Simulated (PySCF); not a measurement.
Gas-phase reaction: 6 SnO₂ = 3 Sn₂O₂ + 2 O₃

Computed with PySCF (xtb for GFN2) and rigid-rotor harmonic-oscillator thermochemistry at 1 bar. † marks an energy on the PBE0/def2-TZVP geometry and frequencies; other levels use their own. All species are closed-shell singlets. Sn: scalar-relativistic def2 core potential, no spin-orbit coupling. SnO₂, Sn₂O₂: computed as isolated molecules; such fragments, hydroxides, amides, oligomers or adducts are transient or little studied in the gas. The harmonic model lacks anharmonicity and excited electronic states, which grow with temperature; levels with a mode under 35 cm⁻¹ are left out. Strong static correlation: O₃.

```json
[
 {"level": "GFN2-xTB", "ΔE electronic, kJ": "-425", "ΔH°(298 K), kJ": "-420", "ΔS°(298 K), J/K": "-140", "ΔG°(2000 K), kJ": "-114"},
 {"level": "PBE/def2-SVP", "ΔE electronic, kJ": "-844", "ΔH°(298 K), kJ": "-840", "ΔS°(298 K), J/K": "-119", "ΔG°(2000 K), kJ": "-573"},
 {"level": "PBE0/def2-QZVP†", "ΔE electronic, kJ": "-709", "ΔH°(298 K), kJ": "-703", "ΔS°(298 K), J/K": "-118", "ΔG°(2000 K), kJ": "-435"},
 {"level": "PBE0/def2-SVP†", "ΔE electronic, kJ": "-1002", "ΔH°(298 K), kJ": "-996", "ΔS°(298 K), J/K": "-118", "ΔG°(2000 K), kJ": "-728"},
 {"level": "r2SCAN/def2-TZVP†", "ΔE electronic, kJ": "-653", "ΔH°(298 K), kJ": "-647", "ΔS°(298 K), J/K": "-118", "ΔG°(2000 K), kJ": "-379"},
 {"level": "ωB97X-V/def2-TZVP†", "ΔE electronic, kJ": "-764", "ΔH°(298 K), kJ": "-758", "ΔS°(298 K), J/K": "-118", "ΔG°(2000 K), kJ": "-489"}
]
```
ΔH° is lowest at PBE0/def2-SVP† and highest at GFN2-xTB. No reference value is set beside these.
